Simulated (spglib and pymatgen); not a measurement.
Space group Pm-3m (No. 221); a = b = c = 4.138 Å, α = β = γ = 90.00°

```
atom  site  symmetry       x       y       z
----  ----  --------  ------  ------  ------
Lu      1a      m-3m  0.0000  0.0000  0.0000
B       1b      m-3m  0.5000  0.5000  0.5000
Rh      3c    4/mm.m  0.0000  0.5000  0.5000
```

Question: What layers does a cut along (111) meet, and what is the surface unit cell?

Answer: Surface mesh 5.851 Å × 5.851 Å, angle 120.0°, area 29.65 Å². The stacking repeats (up to a lateral shift) every 2.389 Å. Layers (atoms within 0.1 Å grouped), per mesh:

| layer | height (Å) | atoms | gap to next (Å) |
|---|---|---|---|
| 1 | 0.00 | Lu Rh3 | 1.19 |
| 2 | 1.19 | B | 1.19 |

Structure: Materials Project mp-3717, relaxed with DFT. By spglib and pymatgen, symprec 0.01 Å.
